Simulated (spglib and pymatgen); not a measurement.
## Lu$_{2}$MgSe$_{4}$ structure problem

```cif
data_Lu16Mg8Se32
_chemical_formula_sum 'Mg8 Lu16 Se32'
_space_group_name_H-M_alt 'Fd-3m :1'
_space_group_IT_number 227
_space_group_name_Hall 'F 4d 2 3 -1d'
_cell_length_a 11.43536
_cell_length_b 11.43536
_cell_length_c 11.43536
_cell_angle_alpha 90.000
_cell_angle_beta 90.000
_cell_angle_gamma 90.000
loop_
_atom_site_label
_atom_site_type_symbol
_atom_site_symmetry_multiplicity
_atom_site_Wyckoff_symbol
_atom_site_fract_x
_atom_site_fract_y
_atom_site_fract_z
_atom_site_occupancy
Mg1 Mg 8 b 0.50000 0.50000 0.50000 1
Lu1 Lu 16 c 0.12500 0.12500 0.12500 1
Se1 Se 32 e 0.36911 0.36911 0.36911 1
```

### Question
Treat the ions as point charges Lu +3, Mg +2, Se -2: what are the Madelung potentials and the lattice sum per formula unit?

### Answer
Ewald energy -164.54 eV per Lu2MgSe4 (-15876 kJ/mol). Potentials: Mg (8b) -20.28 V, Lu (16c) -23.75 V, Se (32e) 18.25 V (zero of potential: the cell average). This is the point-charge term alone, without repulsion, polarisation or covalency.

Coordinates from mp-10191 of the Materials Project (computed, not measured). By spglib and pymatgen, symprec 0.01 Å.
